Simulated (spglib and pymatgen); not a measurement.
```cif
data_Co8O48P16
_chemical_formula_sum 'Co8 P16 O48'
_space_group_name_H-M_alt 'C2/c'
_space_group_IT_number 15
_space_group_name_Hall '-C 2yc'
_cell_length_a 11.93096
_cell_length_b 8.37449
_cell_length_c 10.09766
_cell_angle_alpha 90.000
_cell_angle_beta 118.547
_cell_angle_gamma 90.000
loop_
_atom_site_label
_atom_site_type_symbol
_atom_site_symmetry_multiplicity
_atom_site_Wyckoff_symbol
_atom_site_fract_x
_atom_site_fract_y
_atom_site_fract_z
_atom_site_occupancy
Co1 Co 4 e 0.00000 0.54950 0.25000 1
Co2 Co 4 c 0.25000 0.25000 0.00000 1
P1 P 8 f 0.00940 0.23840 0.47720 1
P2 P 8 f 0.19450 0.00810 0.69570 1
O1 O 8 f 0.03590 0.37840 0.40750 1
O2 O 8 f 0.45120 0.23800 0.08140 1
O3 O 8 f 0.07750 0.11290 0.15340 1
O4 O 8 f 0.27120 0.42250 0.15470 1
O5 O 8 f 0.29740 0.07880 0.17580 1
O6 O 8 f 0.13980 0.14130 0.56450 1
```

Q: Which lines does a powder of this crystal give with neutron radiation (λ = 1.5401 Å)?

A: Simulated powder pattern, neutron, λ = 1.5401 Å (kinematic, ideal powder, no thermal factors, coherent scattering alone; the 30 strongest lines at most, above 1 %, up to 2θ = 90°):

```tsv
2θ (°)	I/Imax (%)	hkl
19.04	71	(-2 0 2)
20.55	25	(-1 1 2)
24.85	23	(-3 1 1)
26.00	23	(-3 1 2)
27.23	92	(220)
27.43	22	(112)
27.64	31	(310)
29.30	100	(022)
37.18	23	(023)
37.50	24	(-4 2 1)
38.63	22	(-4 0 4)
39.45	49	(-3 3 1)
40.62	29	(-5 1 1)
42.44	77	(-1 3 3)
51.89	31	(332)
53.00	40	(422)+(-6 2 1)
55.64	28	(-7 1 2)
55.70	27	(-1 5 1)
56.17	23	(-3 3 5)+(440)
59.30	29	(-4 4 4)
59.81	22	(-1 1 6)
66.49	25	(442)+(-6 4 1)
68.37	38	(-7 3 5)
69.72	23	(352)
74.57	42	(-5 3 7)
75.36	24	(-4 0 8)
79.41	26	(-1 3 7)
80.40	25	(-9 3 3)+(-10 0 4)
84.04	23	(-10 0 2)
86.52	21	(-6 6 1)+(462)
```

The structure is the DFT-relaxed one (GGA, GGA+U or r2SCAN) of Materials Project entry mp-541790. Worked out with spglib and pymatgen to 0.01 Å.
